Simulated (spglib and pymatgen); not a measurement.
Nb4AlC3: hexagonal, a = 3.1604 Å, b = 3.1604 Å, c = 24.3654 Å, α = 90.00°, β = 90.00°, γ = 120.00°.

Q: Compute d for (-2 3 2) and (031) and their interplanar angle.

A: d(-2 3 2) = 1.031 Å, d(031) = 0.912 Å, angle between normals 40.9°; both lie in the zone [-3 2 -6].

Q: Compute d for (1 -2 2) and (110) and their interplanar angle.

A: d(1 -2 2) = 1.567 Å, d(110) = 1.580 Å, angle between normals 119.7°; both lie in the zone [-2 2 3].

Q: Compute d for (-2 1 3) and (1 -2 2) and their interplanar angle.

A: d(-2 1 3) = 1.551 Å, d(1 -2 2) = 1.567 Å, angle between normals 117.5°; both lie in the zone [873].

Structure: Materials Project mp-3103, relaxed with DFT. (spglib and pymatgen; tolerance 0.01 Å.)
